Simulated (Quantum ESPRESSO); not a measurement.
**S in TiPbO₃: quadrupolar couplings**

Host, cell and atoms relaxed with PBE and no dispersion term (field gradients by a PBE PAW density (pw.x of a modified build of Quantum ESPRESSO, JTH datasets) with the all-electron reconstruction of Petrilli and co-workers, 22.5 Ha, k-mesh 6×6×6 through Γ):

| site | site symmetry | Vzz (10²¹ V/m²) | η_Q | ∣C_Q∣ (MHz) |
|---|---|---|---|---|
| Ti (atom 1) | m-3m | 0 | – | 0 (⁴⁷Ti) |
| Pb (atom 2) | m-3m | 0 | – | – |
| O (atoms 3, 4, 5) | 4/mmm | 0.57 | 0.00 | 0.35 (¹⁷O) |

Its cell: a = 3.968 Å, b = 3.968 Å, c = 3.968 Å, α = 90.00°, β = 90.00°, γ = 90.00°.

Changed cell (atom 3 is the new one; 22.5 Ha, k-mesh 6×6×6 through Γ):

```
CELL_PARAMETERS angstrom
      3.97245     0.00000     0.00000
      0.00000     4.90832     0.00000
      0.00000     0.00000     3.97245
ATOMIC_POSITIONS crystal
  Ti 0.50000 0.50000 0.50000
  Pb 0.00000 0.00000 0.00000
  S  0.50000 0.00000 0.50000
  O  0.00000 0.50000 0.50000
  O  0.50000 0.50000 0.00000
```
The cell was made here from a computed Materials Project entry: one of 3 O replaced by S, cell and atoms relaxed (PBE without dispersion, pw.x of Quantum ESPRESSO, symmetry kept). The parent is TiPbO3 in Pm-3m. The swapped cell is a model, not a known phase. Stability against distortions was not tested. The run has no spin polarisation.

Quadrupole moments taken as inputs (sizes, barn, from the tables of PySCF and pymatgen): ⁴⁷Ti 0.302, ¹⁷O 0.0256, ³³S 0.0678.

Principal values are ordered |Vxx| ≤ |Vyy| ≤ |Vzz|, η = (Vxx − Vyy)/Vzz, and C_Q = eQVzz/h is given by its size. Cores are frozen. Against all-electron runs on small test molecules, this scheme's |Vzz| missed by −3 % on S, −2 to +6 % on O. Ti, Pb had no test against all-electron runs. Spin–orbit coupling is left out, a limit on Pb. Static lattice: thermal averaging is not included.

Problem. What do the sites of the changed cell show?

Solution. 
```
site            distance to atom 3 (Å)  Vzz (10²¹ V/m²)   η_Q  ∣C_Q∣ (MHz)
--------------  ----------------------  ---------------  ----  -----------
Ti (atom 1)                       2.45             9.84  0.00         71.9
Pb (atom 2)                       2.81            44.58  0.00            –
S (atom 3)                           –             0.36  0.00         0.59
O (atoms 4, 5)                    3.16            -3.76  0.80         2.33
```
The swap repeats in every cell, so this is an ordered compound and not a dilute impurity.
